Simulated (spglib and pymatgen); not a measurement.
# TiRe: one structure

```
CELL_PARAMETERS angstrom
      3.10808     0.00000     0.00000
      0.00000     3.10808     0.00000
      0.00000     0.00000     3.10808
ATOMIC_POSITIONS crystal
  Ti 0.50000 0.50000 0.50000
  Re 0.00000 0.00000 0.00000
```

Task: Compute the reciprocal basis b1, b2, b3 (a_i·b_j = 2π δ_ij).

Result: rows in 1/Å:
```
2.0216  0.0000  0.0000
0.0000  2.0216  0.0000
0.0000  0.0000  2.0216
```

Zone volume 8.262 Å⁻³.

Task: How many irreducible k-points remain of a Γ-centred 12×12×12 mesh, with time reversal?

Result: 84 of 1728.

Coordinates from mp-2179 of the Materials Project (computed, not measured). Analysis: spglib and pymatgen, 0.01 Å.
